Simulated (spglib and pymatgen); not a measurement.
# Sn$_{4}$TeSe$_{3}$ structure problem

Space group Pm (No. 6); a = 4.7175 Å, b = 4.2616 Å, c = 11.9768 Å, α = γ = 90.00°, β = 90.48°

| atom | site | symmetry | x | y | z |
|---|---|---|---|---|---|
| Sn | 1b | m | 0.5874 | 0.5000 | 0.3794 |
| Sn | 1b | m | 0.8856 | 0.5000 | 0.8772 |
| Sn | 1a | m | 0.3834 | 0.0000 | 0.6234 |
| Sn | 1a | m | 0.1224 | 0.0000 | 0.1127 |
| Te | 1a | m | 0.0195 | 0.0000 | 0.3569 |
| Se | 1b | m | 0.5054 | 0.5000 | 0.1483 |
| Se | 1b | m | 0.9975 | 0.5000 | 0.6506 |
| Se | 1a | m | 0.4989 | 0.0000 | 0.8515 |

Question: List the strongest reflections for Cu Kα radiation (λ = 1.54184 Å).

Answer: Simulated powder pattern, Cu Kα, λ = 1.54184 Å (kinematic, ideal powder, no thermal factors, no anomalous dispersion; the 30 strongest lines at most, above 1 %, up to 2θ = 90°):

```
2θ (°)  I/Imax (%)             hkl
------  ----------  --------------
23.92           23        (-1 0 2)
24.11           22           (102)
28.22           39           (110)
29.17           94        (-1 1 1)
29.25          100           (111)
29.84           95           (004)
36.14           31        (-1 1 3)
36.34           33           (113)
36.68           12           (014)
38.15           16           (200)
38.98           13           (201)
41.41           15        (-1 1 4)
41.66           11           (114)
42.42           42           (020)
44.45         10.0        (-2 0 3)
44.50           10        (-2 1 1)
44.61           10           (211)
47.49           26        (-1 1 5)
47.76           30           (115)
49.39           13     (204)+(122)
52.73           38           (024)
58.36          9.1           (220)
58.97          7.4           (221)
63.01          7.9           (310)
63.39          7.7  (-3 0 3)+(223)
69.54          7.6        (-1 3 1)
69.58          8.1           (131)
78.00          7.2           (028)
87.16          8.1        (-4 1 2)
87.48          8.7           (412)
```

Structure: Materials Project mp-1219000, relaxed with DFT. (spglib and pymatgen; tolerance 0.01 Å.)
